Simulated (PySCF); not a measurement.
Gas-phase reaction: 2 BH3 + B + 3 NH2 = 3 H2BNH2

Computed with PySCF (xtb for GFN2) and rigid-rotor harmonic-oscillator thermochemistry at 1 bar. † marks an energy on the PBE0/def2-TZVP geometry and frequencies; other levels use their own. Open shells (unrestricted): B (multiplicity 2), NH2 (multiplicity 2); the rest are closed-shell singlets. GFN2 has no spin-polarisation term. Spin-orbit splitting is ignored; it lowers the true energy and changes the entropy of B. H2BNH2: computed as isolated molecules; such fragments, hydroxides, amides, oligomers or adducts are transient or little studied in the gas.

HF/def2-TZVP† gives ΔH°(298 K) = -1219 kJ.

Problem. What do GFN2-xTB, PBE0/def2-TZVP, ωB97X-V/def2-TZVP† give?

Solution. GFN2-xTB: -1994 kJ; PBE0/def2-TZVP: -1600 kJ; ωB97X-V/def2-TZVP†: -1587 kJ. For scale, ΔH°(298 K) is -1219 kJ at this level, -1608 kJ at ωB97M-V/def2-TZVP†, and runs from -1994 to -1219 kJ over the 20 levels computed.
